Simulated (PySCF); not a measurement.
Gas-phase reaction: 5 CH₂Cl₂ → 2 CCl₄ + 2 HCl + C₃H₈

Computed with PySCF (xtb for GFN2) and rigid-rotor harmonic-oscillator thermochemistry at 1 bar. 'Table' is the NASA 1993 thermochemical table (part measured, part estimated). † marks an energy on the PBE0/def2-TZVP geometry and frequencies; other levels use their own. 6-31G* has spherical d functions here. All species are closed-shell singlets.

Levels: a) GFN2-xTB; b) LDA/def2-TZVP†; c) r2SCAN/def2-TZVP†; d) HF/6-31G*.

Task: Order the levels by the distance of their ΔH°(298 K) from the table for this reaction, closest first.

Result: c (+6 kJ), b (-29 kJ), a (-61 kJ), d (+112 kJ)

The table gives -4 kJ. The order holds for this reaction alone, and for the 1993 entries, some of which have been revised since.
